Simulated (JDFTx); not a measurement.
System: Ti2Cd(001) (I4/mmm bulk; lattice of mp-30501, not re-optimised at this level), 1x1 cell of 6 atoms in 6 planes (Ti outermost, slab composition Ti4Cd2), area 8.11 Å² a face, 11.2 Å between the outermost planes in a cell 27.5 Å high; k mesh 8×8×1, Fermi width 0.01 Ha, no spin polarisation. Whether this polymorph is the ambient one wasn't checked. Neither spin polarisation nor a larger cell was tried.

Profiles through the double layer of this slab, charged, in CANDLE, acetonitrile, 1 M NaCl; PBE, GBRV ultrasoft potentials, plane waves to 20/100 Ha, a modified build of JDFTx. z is the height above the outermost atoms, φ the plane-averaged electrostatic potential energy of an electron (zero in the bulk liquid), ρ_b the bound charge of solvent and ions, s the cavity shape function (0 in the solid, 1 in the liquid).

| z (Å) | n (e/Å³) | s | φ (eV) | ρ_b (10⁻³ e/Å³) |
|---|---|---|---|---|
| 1.03 | 0.0919 | 0.00 | -4.406 | -0.02 |
| 1.48 | 0.0350 | 0.00 | -1.858 | -0.91 |
| 1.94 | 0.0139 | 0.00 | -0.652 | -5.12 |
| 2.40 | 0.0050 | 0.04 | -0.213 | -3.28 |
| 2.86 | 0.0017 | 0.15 | -0.105 | -0.06 |
| 3.32 | 0.0005 | 0.29 | -0.067 | 0.11 |
| 3.78 | 0.0002 | 0.43 | -0.047 | -0.01 |
| 4.23 | 0.0001 | 0.56 | -0.034 | -0.05 |
| 4.69 | 0.0000 | 0.70 | -0.026 | -0.05 |
| 5.15 | 0.0000 | 0.84 | -0.020 | -0.04 |
| 5.61 | 0.0000 | 0.95 | -0.016 | -0.03 |
| 6.07 | 0.0000 | 1.00 | -0.013 | -0.02 |
| 6.53 | 0.0000 | 1.00 | -0.010 | -0.01 |
| 6.98 | 0.0000 | 1.00 | -0.008 | -0.01 |
| 7.44 | 0.0000 | 1.00 | -0.007 | -0.01 |
| 7.90 | 0.0000 | 1.00 | -0.005 | -0.01 |

Question: Is the electrode positively or negatively charged, and roughly by how much?

Answer: Positively: σ = 7.0 μC/cm² per face. The liquid's bound charge is of the opposite sign overall, and far from the surface φ decays with the screening length (2.1 Å).
